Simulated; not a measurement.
A geometry relaxed with CAM-B3LYP-D3(BJ)/def2-TZVP run with an electronic-structure code, charge 0, multiplicity 1:

```xyz
11

H     -0.2994    -1.3175     0.9297
C      1.9786    -0.5178     0.1418
N      2.6678    -1.3090     0.6075
C     -0.1890     0.4424    -0.2814
H      1.5994     1.2477    -1.0207
O     -0.9080     1.4198    -0.8707
H     -1.5153    -0.0853     1.2940
H     -1.8463     1.3049    -0.6924
C      1.1383     0.4637    -0.4375
H     -1.6706    -1.0774    -0.1618
C     -0.9557    -0.5715     0.4914
```

Question: Write the SMILES of this molecule.

Answer: `C/C(O)=C\C#N`
